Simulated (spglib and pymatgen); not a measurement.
**MgGaCu structure problem**

```xyz
12
Lattice="8.2037 0.0000 0.0000 0.0000 2.5757 4.3861 0.0000 -2.5757 4.3861" Properties=species:S:1:pos:R:3 pbc="T T T"
Mg     5.5744     0.0000     5.8628
Mg     2.6293     0.0000     5.8628
Mg     6.5399     0.0000     2.9600
Mg     1.6638     0.0000     2.9600
Ga     4.1019     0.0000     1.4249
Ga     0.0000    -1.2804     5.1376
Ga     0.0000     1.2804     5.1376
Ga     0.0000     0.0000     7.3010
Cu     6.1613     0.0000     8.7673
Cu     2.0425     0.0000     8.7673
Cu     4.1019     1.2740     3.6136
Cu     4.1019    -1.2740     3.6136
```

Task: Determine the space group and list the independent atoms.

Result: Orthorhombic, point group mm2, Pearson symbol oS24; the primitive cell holds 12 atoms. Sites, in one of the equivalent choices of origin:

Space group Amm2 (No. 38); a = 8.2037 Å, b = 5.1513 Å, c = 8.7722 Å, α = β = γ = 90.00°

| atom | site | symmetry | x | y | z |
|---|---|---|---|---|---|
| Mg | 4c | .m. | 0.3205 | 0.0000 | 0.6683 |
| Mg | 4c | .m. | 0.2028 | 0.0000 | 0.3374 |
| Ga | 2b | mm2 | 0.5000 | 0.5000 | 0.6624 |
| Ga | 4d | m.. | 0.0000 | 0.2514 | 0.0857 |
| Ga | 2a | mm2 | 0.0000 | 0.0000 | 0.8323 |
| Cu | 4c | .m. | 0.2490 | 0.0000 | 0.9994 |
| Cu | 4e | m.. | 0.5000 | 0.2473 | 0.4119 |

Coordinates from mp-1222023 of the Materials Project (computed, not measured). (spglib and pymatgen; tolerance 0.01 Å.)
